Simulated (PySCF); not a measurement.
Gas-phase reaction: 2 H3SiSiCl3 + HBr → 2 SiH2Cl + SiH3Br + SiCl4

Energies from PySCF (xtb for GFN2), thermal terms from the rigid-rotor harmonic-oscillator model, ideal gas at 1 bar. † marks an energy on the PBE0/def2-TZVP geometry and frequencies; other levels use their own. MP2 freezes the core. 6-31G* has spherical d functions here. Open shells (unrestricted): SiH2Cl (multiplicity 2); the rest are closed-shell singlets. GFN2 has no spin-polarisation term. Br: all electrons, no relativistic terms. H3SiSiCl3, SiH2Cl: computed as isolated molecules; such fragments, hydroxides, amides, oligomers or adducts are transient or little studied in the gas. MP2 isn't extrapolated to the basis-set limit.

```json
[
 {"level": "GFN2-xTB", "ΔH°(298 K), kJ": "[?]"},
 {"level": "HF/6-31G*", "ΔH°(298 K), kJ": "143"},
 {"level": "HF/def2-TZVP†", "ΔH°(298 K), kJ": "134"},
 {"level": "M06-2X/def2-TZVP†", "ΔH°(298 K), kJ": "224"},
 {"level": "MP2/def2-SVP†", "ΔH°(298 K), kJ": "[?]"},
 {"level": "MP2/def2-TZVPP†", "ΔH°(298 K), kJ": "[?]"},
 {"level": "PBE/def2-TZVP†", "ΔH°(298 K), kJ": "240"},
 {"level": "PBE0/def2-QZVP†", "ΔH°(298 K), kJ": "235"},
 {"level": "PBE0/def2-SVP†", "ΔH°(298 K), kJ": "[?]"},
 {"level": "PBE0/def2-TZVP", "ΔH°(298 K), kJ": "236"}
]
```

Task: Some entries are withheld; supply them.

Result: 
- GFN2-xTB, ΔH°(298 K), kJ: 159
- MP2/def2-SVP†, ΔH°(298 K), kJ: 232
- MP2/def2-TZVPP†, ΔH°(298 K), kJ: 243
- PBE0/def2-SVP†, ΔH°(298 K), kJ: 249
